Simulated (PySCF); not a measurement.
Gas-phase reaction: N₂O + 3 InI → InI₃ + In₂O + 2 N

Computed with PySCF and rigid-rotor harmonic-oscillator thermochemistry at 1 bar. † marks an energy on the PBE0/def2-TZVP geometry and frequencies; other levels use their own. MP2 and CCSD(T) freeze the core. Open shells (unrestricted): N (multiplicity 4); the rest are closed-shell singlets. B3LYP is the form with VWN-RPA correlation. I, In: scalar-relativistic def2 core potential, no spin-orbit coupling. MP2 isn't extrapolated to the basis-set limit. CCSD(T) isn't extrapolated to the basis-set limit. Warning, large T1 diagnostic: In₂O (CCSD(T)/def2-TZVPP†).

```json
[
 {"level": "B3LYP/def2-TZVP†", "ΔH°(298 K), kJ": "728"},
 {"level": "CCSD(T)/def2-TZVPP†", "ΔH°(298 K), kJ": "590"},
 {"level": "HF/def2-TZVP†", "ΔH°(298 K), kJ": "?"},
 {"level": "M06-2X/def2-TZVP†", "ΔH°(298 K), kJ": "650"},
 {"level": "MP2/def2-SVP†", "ΔH°(298 K), kJ": "?"},
 {"level": "PBE/def2-SVP", "ΔH°(298 K), kJ": "?"},
 {"level": "r2SCAN/def2-TZVP†", "ΔH°(298 K), kJ": "669"}
]
```

Problem. Fill in the missing entries.

Solution. 
- HF/def2-TZVP†, ΔH°(298 K), kJ: 156
- MP2/def2-SVP†, ΔH°(298 K), kJ: 608
- PBE/def2-SVP, ΔH°(298 K), kJ: 851
